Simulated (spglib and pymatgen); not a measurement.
HoNiB$_{4}$ structure problem

Input:

```xyz
24
Lattice="-3.7426 3.7426 4.2397 3.7426 -3.7426 4.2397 3.7426 3.7426 -4.2397" Properties=species:S:1:pos:R:3 pbc="T T T"
Ho     0.0000     0.0000     6.7480
Ho     0.0000     0.0000     1.7314
Ho     0.0000     3.7426     2.1199
Ho     3.7426     0.0000     2.1199
Ni     3.7426     2.0398     0.0000
Ni     0.0000     1.7028     4.2397
Ni     1.7028     0.0000     4.2397
Ni     2.0398     3.7426     0.0000
B      0.8360     2.0670     0.0000
B      2.9065     1.6755     4.2397
B      5.4181     0.8360     0.0000
B     -1.6755     2.9065     4.2397
B      0.8360     5.4181     0.0000
B      2.9065    -1.6755     4.2397
B      1.6755     2.9065     4.2397
B      2.0670     0.8360     0.0000
B      1.9994     1.9994    -1.2944
B      1.7431     1.7431     5.5341
B      1.7431    -1.7431     2.9453
B     -1.7431     1.7431     5.5341
B      1.7431     1.7431     2.9453
B      1.9994     1.9994     1.2944
B     -1.7431     1.7431     2.9453
B      1.7431    -1.7431     5.5341
```

Q: Find the space group, the conventional cell and the occupied Wyckoff positions.

A: Tetragonal, point group 4/mmm, Pearson symbol tI48; the primitive cell holds 24 atoms. Sites, in one of the equivalent choices of origin:

Space group I4/mmm (No. 139); a = b = 7.4851 Å, c = 8.4794 Å, α = β = γ = 90.00°

| atom | site | symmetry | x | y | z |
|---|---|---|---|---|---|
| Ho | 4e | 4mm | 0.0000 | 0.0000 | 0.2042 |
| Ho | 4d | -4m2 | 0.0000 | 0.5000 | 0.2500 |
| Ni | 8j | m2m. | 0.0000 | 0.2275 | 0.5000 |
| B | 16l | m.. | 0.1117 | 0.2762 | 0.0000 |
| B | 16m | ..m | 0.2671 | 0.2671 | 0.1526 |

Coordinates from mp-1192149 of the Materials Project (computed, not measured). Analysis: spglib and pymatgen, 0.01 Å.
